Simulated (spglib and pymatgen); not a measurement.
Simulated powder pattern, Cu Kα1, λ = 1.54056 Å (kinematic, ideal powder, no thermal factors, no anomalous dispersion; the 14 strongest lines at most, above 1 %, up to 2θ = 90°):

| 2θ (°) | I/Imax (%) |
|---|---|
| 25.18 | 100 |
| 31.73 | 37 |
| 32.43 | 100 |
| 33.88 | 56 |
| 35.18 | 30 |
| 39.70 | 76 |
| 45.49 | 53 |
| 52.70 | 27 |
| 53.09 | 34 |
| 56.97 | 39 |
| 58.77 | 26 |
| 66.29 | 16 |
| 72.45 | 27 |
| 80.13 | 18 |

Q: Pick the candidate that matches the pattern.
(A) Sm(MnSi)2, I4/mmm (No. 139), a = b = 3.9262 Å, c = 10.5991 Å, α = β = γ = 90.00°
(B) Pr2AlSi, Amm2 (No. 38), a = 4.1270 Å, b = 4.5238 Å, c = 11.3952 Å, α = β = γ = 90.00°
(C) Pr(SiRu)2, I4/mmm (No. 139), a = b = 4.2115 Å, c = 9.8657 Å, α = β = γ = 90.00°
(D) PrMnSi, P4/nmm, origin choice 1 (No. 129), a = b = 3.9845 Å, c = 7.6473 Å, α = β = γ = 90.00°

A: D, PrMnSi, P4/nmm, origin choice 1 (No. 129), a = b = 3.9845 Å, c = 7.6473 Å, α = β = γ = 90.00°

Other candidates: Pr2AlSi, DFT-relaxed, Materials Project mp-1219910; Pr(SiRu)2, DFT-relaxed, Materials Project mp-4904; Sm(MnSi)2, DFT-relaxed, Materials Project mp-13473.

The structure is the DFT-relaxed one (GGA, GGA+U or r2SCAN) of Materials Project entry mp-20333. Worked out with spglib and pymatgen to 0.01 Å.
